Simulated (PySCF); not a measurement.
Gas-phase reaction: 2 Se(CH3)2 + 3 C → CSe2 + 3 C2H4

Method: PySCF energies plus ideal-gas RRHO corrections (1 bar). † marks an energy on the PBE0/def2-TZVP geometry and frequencies; other levels use their own. MP2 and CCSD(T) freeze the core. 6-31G* has spherical d functions here. Open shells (unrestricted): C (multiplicity 3, electronic degeneracy 9); the rest are closed-shell singlets. Spin-orbit splitting is ignored; it lowers the true energy and changes the entropy of C. Se: all electrons, no relativistic terms. MP2 isn't extrapolated to the basis-set limit; its ΔH°(298 K) is -1794.4 kJ in def2-SVP and -1784.5 kJ in def2-TZVPP. CCSD(T) isn't extrapolated to the basis-set limit; its ΔH°(298 K) is -1718.5 kJ in def2-SVP and -1687.2 kJ in def2-TZVPP. The harmonic model lacks anharmonicity and excited electronic states, which grow with temperature; levels with a mode under 35 cm⁻¹ are left out. Internal rotation in Se(CH3)2 is treated as a harmonic vibration of one conformer, which makes the entropy rough.

ΔH° and ΔS° at 298 K: BLYP/def2-TZVP† -1835 kJ, -155 J/K; CCSD(T)/def2-TZVPP† -1687 kJ, -155 J/K; HF/6-31G* -1160 kJ, -153 J/K; M06-2X/def2-TZVP† -1739 kJ, -155 J/K; MP2/def2-SVP† -1794 kJ, -155 J/K; PBE/def2-TZVP† -1876 kJ, -155 J/K.

Question: With the heat capacities included, give log10 K (1 bar) at 500, 600, 800, 1200, 1600 K from BLYP/def2-TZVP†, CCSD(T)/def2-TZVPP†, HF/6-31G*, M06-2X/def2-TZVP†, MP2/def2-SVP†, PBE/def2-TZVP†.

Answer: 
| T (K) | BLYP/def2-TZVP† | CCSD(T)/def2-TZVPP† | HF/6-31G* | M06-2X/def2-TZVP† | MP2/def2-SVP† | PBE/def2-TZVP† |
|---|---|---|---|---|---|---|
| 500 | 183.4 | 167.9 | 113.0 | 173.4 | 179.1 | 187.7 |
| 600 | 151.3 | 138.4 | 92.6 | 142.9 | 147.7 | 154.8 |
| 800 | 111.1 | 101.4 | 67.1 | 104.8 | 108.4 | 113.7 |
| 1200 | 70.7 | 64.2 | 41.4 | 66.5 | 68.9 | 72.4 |
| 1600 | 50.3 | 45.5 | 28.4 | 47.2 | 49.0 | 51.7 |
